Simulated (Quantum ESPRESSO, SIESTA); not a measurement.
A SIESTA input for a self-consistent single point of Be5Pt (P1, 6 atoms in the cell) (DFT, LDA PW92, numerical atomic orbitals DZP, PseudoDojo LDA standard norm-conserving potentials (rewritten from UPF to PSML)):

```
# files in the folder: Be.psml Pt.psml (PseudoDojo LDA standard)
SystemName  Be5Pt
SystemLabel be5pt

NumberOfAtoms                6
NumberOfSpecies              2
%block ChemicalSpeciesLabel
  1 4 Be
  2 78 Pt
%endblock ChemicalSpeciesLabel
LatticeConstant              1.0 Ang
%block LatticeVectors
     0.000000000    2.981300000    2.981300000
     2.981300000    0.000000000    2.981300000
     2.981300000    2.981300000    0.000000000
%endblock LatticeVectors
AtomicCoordinatesFormat      Ang
%block AtomicCoordinatesAndAtomicSpecies
     1.527653896    1.500121590    1.559491198  1
     2.183471326    2.260537931    3.720531223  1
     2.252396000    3.678065586    2.175162443  1
     3.774340707    3.740657979    3.685351883  1
     3.715895301    2.211844358    2.279010066  1
    -0.037901267    0.024625538   -0.003693831  2
%endblock AtomicCoordinatesAndAtomicSpecies

XC.functional                LDA
XC.authors                   PW92
PAO.BasisSize                DZP
PAO.EnergyShift              0.01 Ry
PAO.Polarization.NonPerturbative true
MeshCutoff                   350 Ry
%block kgrid.MonkhorstPack
    5   0   0  0.0
    0   5   0  0.0
    0   0   5  0.0
%endblock kgrid.MonkhorstPack
OccupationFunction           FD
ElectronicTemperature        1578.21 K

MaxSCFIterations             150
SCF.Mixer.Method             Broyden
SCF.Mixer.Weight             0.1
SCF.Mixer.History            8
SCF.DM.Tolerance             1.0E-05
Diag.ParallelOverK           true
WriteForces                  true
Charge.Mulliken              end
```

Q: Give the Quantum ESPRESSO input for the same structure, mesh, smearing and functional.

A: This is the input that was run; spellings and numerical settings could be chosen otherwise.

```fortran
&CONTROL
   calculation = 'scf',
   prefix = 'scf',
   outdir = './tmp/',
   pseudo_dir = './',
   tprnfor = .true.,
   tstress = .true.,
/
&SYSTEM
   ibrav = 0,
   nat = 6,
   ntyp = 2,
   ecutwfc = 45,
   ecutrho = 450,
   occupations = 'smearing',
   smearing = 'fermi-dirac',
   degauss = 0.0099958,
/
&ELECTRONS
   conv_thr = 1.0d-10,
/
ATOMIC_SPECIES
Be     9.0122  Be.pz-n-kjpaw_psl.1.0.0.UPF
Pt   195.0840  Pt.pz-n-kjpaw_psl.1.0.0.UPF
ATOMIC_POSITIONS {crystal}
Be    0.256928000    0.266163000    0.246249000
Be    0.636903000    0.611053000    0.121336000
Be    0.603903000    0.125699000    0.629809000
Be    0.612429000    0.623727000    0.642278000
Be    0.129970000    0.634465000    0.611936000
Pt    0.009867000   -0.011106000   -0.001607000
K_POINTS {automatic}
5 5 5  0 0 0
CELL_PARAMETERS {angstrom}
   0.000000000     2.981300000     2.981300000
   2.981300000     0.000000000     2.981300000
   2.981300000     2.981300000     0.000000000
```

Basis settings and potentials, where a program has them, do not carry over. This input uses DFT, LDA (PZ), plane waves, PSlibrary PAW (LDA) pseudopotentials. LDA parametrisations can differ slightly between programs.

The starting cell comes from a database of computed structures (which also holds hypothetical and non-ambient phases and stackings), without a prior relaxation at this level. Its atoms were displaced at random from the sites of space group no. 216.
